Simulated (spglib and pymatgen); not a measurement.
# Lu(CuO2)2: a form to analyse

An unreduced description of a crystal follows.

```
CELL_PARAMETERS angstrom
     -3.85049     4.55142    -1.46832
      3.13793    -4.73135     7.56401
     -0.08851     4.59818     8.82556
ATOMIC_POSITIONS crystal
  Cu 0.76584 0.46225 0.36919
  Cu 0.76584 0.96225 0.86919
  Cu 0.26584 0.46225 0.86919
  Cu 0.26584 0.46225 0.36919
  Lu 0.51584 0.33725 0.11919
  Lu 0.01584 0.58725 0.61919
  O  0.27061 0.69298 0.76870
  O  0.27293 0.43959 0.06540
  O  0.25875 0.48491 0.67298
  O  0.75875 0.62871 0.17298
  O  0.77061 0.33678 0.26870
  O  0.26107 0.23152 0.96968
  O  0.77293 0.29579 0.56540
  O  0.76107 0.58772 0.46968
```

What is the symmetry of this crystal? Give space group, standard cell and sites.

Tetragonal, point group 4/m, Pearson symbol tI28; the primitive cell holds 14 atoms. Sites, in one of the equivalent choices of origin:

Space group I4₁/a, origin choice 1 (No. 88); a = b = 5.5382 Å, c = 9.4576 Å, α = β = γ = 90.00°

```
atom  site  symmetry       x       y       z
----  ----  --------  ------  ------  ------
Lu      4b      -4..  0.0000  0.0000  0.5000
Cu      8c        -1  0.0000  0.2500  0.1250
O      16f         1  0.2979  0.1483  0.0531
```

Coordinates from mp-754674 of the Materials Project (computed, not measured). (spglib and pymatgen; tolerance 0.01 Å.)
